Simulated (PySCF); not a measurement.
Gas-phase reaction: 3 C4H6 (butadiene) ⇌ 2 C6H6 + 6 H

Method: PySCF energies plus ideal-gas RRHO corrections (1 bar). Table values come from the NASA 1993 polynomials. † marks an energy on the PBE0/def2-TZVP geometry and frequencies; other levels use their own. MP2 freezes the core. 6-31G* has spherical d functions here. Open shells (unrestricted): H (multiplicity 2); the rest are closed-shell singlets. B3LYP is the form with VWN-RPA correlation. MP2 isn't extrapolated to the basis-set limit.

| level | ΔH°(298 K), kJ |
|---|---|
| table | 1143.7 |
| B3LYP/6-31G* | ? |
| HF/6-31G* | 818.4 |
| M06-2X/def2-TZVP† | ? |
| MP2/def2-SVP† | 932.6 |
| MP2/def2-TZVPP† | 994.9 |
| PBE/def2-SVP | 1032.5 |
| PBE0/def2-SVP† | ? |
| ωB97M-V/def2-TZVP† | 1110.0 |
| ωB97X-V/def2-TZVP† | ? |

### Question
What belongs in the gaps?

### Answer

- B3LYP/6-31G*, ΔH°(298 K), kJ: 1130.2
- M06-2X/def2-TZVP†, ΔH°(298 K), kJ: 1103.0
- PBE0/def2-SVP†, ΔH°(298 K), kJ: 1020.1
- ωB97X-V/def2-TZVP†, ΔH°(298 K), kJ: 1099.5
